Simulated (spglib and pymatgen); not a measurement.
# Be12Fe: a form to analyse

```
CELL_PARAMETERS angstrom
     -3.58493     3.58493     2.06207
      3.58493    -3.58493     2.06207
      3.58493     3.58493    -2.06207
ATOMIC_POSITIONS crystal
  Be 0.00000 0.00000 0.50000
  Be 0.00000 0.50000 0.00000
  Be 0.50000 0.50000 0.50000
  Be 0.50000 0.00000 0.00000
  Be 0.34667 0.00000 0.34667
  Be 0.65333 0.00000 0.65333
  Be 0.00000 0.65333 0.65333
  Be 0.00000 0.34667 0.34667
  Be 0.28647 0.50000 0.78647
  Be 0.71353 0.50000 0.21353
  Be 0.50000 0.71353 0.21353
  Be 0.50000 0.28647 0.78647
  Fe 0.00000 0.00000 0.00000
```

### Question
Compute the reciprocal basis b1, b2, b3 (a_i·b_j = 2π δ_ij).

### Answer
rows in 1/Å:
```
0.0000  0.8763  1.5235
0.8763  0.0000  1.5235
0.8763  0.8763  0.0000
```

Zone volume 2.340 Å⁻³.

### Question
Reduce the Γ-centred 6×6×6 Monkhorst–Pack mesh by symmetry and time reversal: how many points are left?

### Answer
30 of 216.

Coordinates from mp-1104104 of the Materials Project (computed, not measured). Analysis: spglib and pymatgen, 0.01 Å.
